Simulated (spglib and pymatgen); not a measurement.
An unreduced description of a crystal follows.

```yaml
crystal:
  lattice:
    - [2.79556, 3.16747, 0.58834]
    - [4.42682, -0.33479, -3.76974]
    - [-3.84944, -1.53224, -4.38433]
  atoms:
    - { symbol: La, position: [0.55185, 0.28962, 0.97423] }
    - { symbol: Ru, position: [0.86457, 0.97690, 0.63059] }
    - { symbol: Si, position: [0.38873, 0.45274, 0.39267] }
    - { symbol: Si, position: [0.57459, 0.76688, 0.23560] }
    - { symbol: Si, position: [0.57459, 0.76688, 0.73560] }
```

### Question
Reduce this cell to its standard setting and name the space group.

### Answer
Tetragonal, point group 4mm, Pearson symbol tI10; the primitive cell holds 5 atoms. Sites, in one of the equivalent choices of origin:

Space group I4mm (No. 107); a = 4.2655 Å, b = 4.2655 Å, c = 9.9645 Å, α = 90.00°, β = 90.00°, γ = 90.00°

```
atom  site  symmetry       x       y       z
----  ----  --------  ------  ------  ------
La      2a       4mm  0.0000  0.0000  0.9993
Si      2a       4mm  0.0000  0.0000  0.4177
Si      4b      2mm.  0.0000  0.5000  0.2607
Ru      2a       4mm  0.0000  0.0000  0.6556
```

Coordinates from mp-1069594 of the Materials Project (computed, not measured). By spglib and pymatgen, symprec 0.01 Å.
